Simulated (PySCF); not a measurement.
disilene (H₄Si₂), SMILES [SiH2]=[SiH2].

Coordinates come from a TPSSh-D3(BJ)/def2-TZVP optimisation.

The numbers are results of B3LYP/def2-TZVPD (PySCF), not measurements.

Symmetry labels are those of the subgroup C2h that the program uses (full group C2h).

Problem. List the valence orbital energies around the gap with their symmetry. (The exact figures need the calculation; the answer reports its results.)

Solution. 
```json
[
 {"orbital": "HOMO−7", "symmetry": "Bg", "energy (eV)": "-98.95"},
 {"orbital": "HOMO−6", "symmetry": "Bu", "energy (eV)": "-98.92"},
 {"orbital": "HOMO−5", "symmetry": "Ag", "energy (eV)": "-15.42"},
 {"orbital": "HOMO−4", "symmetry": "Bu", "energy (eV)": "-13.36"},
 {"orbital": "HOMO−3", "symmetry": "Au", "energy (eV)": "-10.34"},
 {"orbital": "HOMO−2", "symmetry": "Bg", "energy (eV)": "-9.71"},
 {"orbital": "HOMO−1", "symmetry": "Ag", "energy (eV)": "-9.05"},
 {"orbital": "HOMO", "symmetry": "Bu", "energy (eV)": "-5.92"},
 {"orbital": "LUMO", "symmetry": "Ag", "energy (eV)": "-2.24"},
 {"orbital": "LUMO+1", "symmetry": "Au", "energy (eV)": "-0.30"},
 {"orbital": "LUMO+2", "symmetry": "Bu", "energy (eV)": "-0.11"},
 {"orbital": "LUMO+3", "symmetry": "Ag", "energy (eV)": "0.12"}
]
```
